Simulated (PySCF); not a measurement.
Gas-phase reaction: Ga₂F₆ + 2 GaCl₂ ⇌ 4 GaCl + 3 F₂

Method: PySCF energies plus ideal-gas RRHO corrections (1 bar). † marks an energy on the PBE0/def2-TZVP geometry and frequencies; other levels use their own. MP2 freezes the core. 6-31G* has spherical d functions here. Open shells (unrestricted): GaCl₂ (multiplicity 2); the rest are closed-shell singlets. B3LYP is the form with VWN-RPA correlation. Ga: all electrons, no relativistic terms. Ga₂F₆, GaCl₂: computed as isolated molecules; such fragments, hydroxides, amides, oligomers or adducts are transient or little studied in the gas. MP2 isn't extrapolated to the basis-set limit; its ΔH°(298 K) is 2215.1 kJ in def2-SVP and 2179.0 kJ in def2-TZVPP. The harmonic model lacks anharmonicity and excited electronic states, which grow with temperature; levels with a mode under 35 cm⁻¹ are left out. Soft modes under 120 cm⁻¹ make the harmonic entropy rough for Ga₂F₆, GaCl₂.

ΔH° and ΔS° at 298 K: B3LYP/6-31G* 1836 kJ, 534 J/K; M06-2X/def2-TZVP† 2131 kJ, 533 J/K; MP2/def2-SVP† 2215 kJ, 533 J/K.

Problem. With the heat capacities included, give log10 K (1 bar) at 500, 1200, 1400, 1800, 2500 K from B3LYP/6-31G*, M06-2X/def2-TZVP†, MP2/def2-SVP†.

Solution. 
```tsv
T (K)	B3LYP/6-31G*	M06-2X/def2-TZVP†	MP2/def2-SVP†
500	-164.0	-195.0	-203.7
1200	-53.1	-66.0	-69.6
1400	-41.9	-53.0	-56.1
1800	-27.0	-35.7	-38.1
2500	-12.6	-18.9	-20.6
```
